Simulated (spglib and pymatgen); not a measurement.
La(GeRh)$_{2}$ in I4/mmm

Space group I4/mmm (No. 139); a = 4.1943 Å, b = 4.1943 Å, c = 10.6072 Å, α = 90.00°, β = 90.00°, γ = 90.00°

| atom | site | symmetry | x | y | z |
|---|---|---|---|---|---|
| La | 2a | 4/mmm | 0.0000 | 0.0000 | 0.0000 |
| Ge | 4e | 4mm | 0.0000 | 0.0000 | 0.3721 |
| Rh | 4d | -4m2 | 0.0000 | 0.5000 | 0.2500 |

**Question.** Generate every atomic position in the conventional cell.

**Answer.** 10 atoms, in fractional coordinates:

```
atom       x       y       z
----  ------  ------  ------
La    0.0000  0.0000  0.0000
La    0.5000  0.5000  0.5000
Ge    0.0000  0.0000  0.3721
Ge    0.0000  0.0000  0.6279
Ge    0.5000  0.5000  0.1279
Ge    0.5000  0.5000  0.8721
Rh    0.0000  0.5000  0.2500
Rh    0.0000  0.5000  0.7500
Rh    0.5000  0.0000  0.2500
Rh    0.5000  0.0000  0.7500
```

Structure: Materials Project mp-4562, relaxed with DFT. Analysis: spglib and pymatgen, 0.01 Å.
